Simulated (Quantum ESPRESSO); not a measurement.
Cs₂RbYI₆, space group Fm-3m (No. 225):

```
CELL_PARAMETERS angstrom
      0.00000     6.52461     6.52461
      6.52461     0.00000     6.52461
      6.52461     6.52461     0.00000
ATOMIC_POSITIONS crystal
  Cs 0.75000 0.75000 0.75000
  Cs 0.25000 0.25000 0.25000
  Rb 0.50000 0.50000 0.50000
  Y  0.00000 0.00000 0.00000
  I  0.76796 0.23204 0.23204
  I  0.23204 0.76796 0.76796
  I  0.23204 0.76796 0.23204
  I  0.76796 0.23204 0.76796
  I  0.23204 0.23204 0.76796
  I  0.76796 0.76796 0.23204
```
Geometry: a computed entry of the Materials Project; it was not checked against measured cells. It is Cs2RbYI6 in Fm-3m; whether this form has been observed was not checked. Stability against distortions was not tested. The run has no spin polarisation.

| site | Wyckoff letter | site symmetry |
|---|---|---|
| Cs | c | -43m |
| Rb | b | m-3m |
| Y | a | m-3m |
| I | e | 4mm |

Cores are frozen. I had no test against all-electron runs. Spin–orbit coupling is left out, a limit on I.

**Question.** Where does symmetry force the field gradient to vanish or to be axial, and what does the PAW reconstruction of the field gradient on a scalar-relativistic PBE ground state (a modified build of Quantum ESPRESSO, JTH datasets) give?

**Answer.** 
```
site                                by symmetry  Vzz (a.u.)   η_Q
----  -----------------------------------------  ----------  ----
Cs                        vanishes (cubic site)           0     –
Rb                        vanishes (cubic site)           0     –
Y                         vanishes (cubic site)           0     –
I     axial, η = 0 (an axis of order 3 or more)       1.450  0.00
```
